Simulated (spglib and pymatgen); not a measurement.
Simulated powder pattern, Cu Kα1, λ = 1.54056 Å (kinematic, ideal powder, no thermal factors, no anomalous dispersion; the 14 strongest lines at most, above 1 %, up to 2θ = 90°):

```csv
2θ (°),I/Imax (%)
22.90,17
26.50,31
29.70,93
32.60,65
37.83,31
44.68,100
46.78,13
48.81,19
50.78,39
61.66,18
63.36,21
73.09,30
76.21,19
80.82,25
```

Q: To which candidate does the pattern belong?
A. GeTePt, P2₁3 (No. 198), a = b = c = 6.2943 Å, α = β = γ = 90.00°
B. BiTeI, P3m1 (No. 156), a = b = 4.3957 Å, c = 7.2227 Å, α = β = 90.00°, γ = 120.00°
C. BiTePt, P2₁3 (No. 198), a = b = c = 6.7216 Å, α = β = γ = 90.00°
D. Bi2Te2Se, R-3m, hexagonal axes (No. 166), a = b = 4.3219 Å, c = 31.7567 Å, α = β = 90.00°, γ = 120.00°

A: C, BiTePt, P2₁3 (No. 198), a = b = c = 6.7216 Å, α = β = γ = 90.00°

Other candidates: GeTePt, DFT-relaxed, Materials Project mp-1224373; Bi2Te2Se, DFT-relaxed, Materials Project mp-29666; BiTeI, DFT-relaxed, Materials Project mp-22965.

Structure: Materials Project mp-29638, relaxed with DFT. (spglib and pymatgen; tolerance 0.01 Å.)
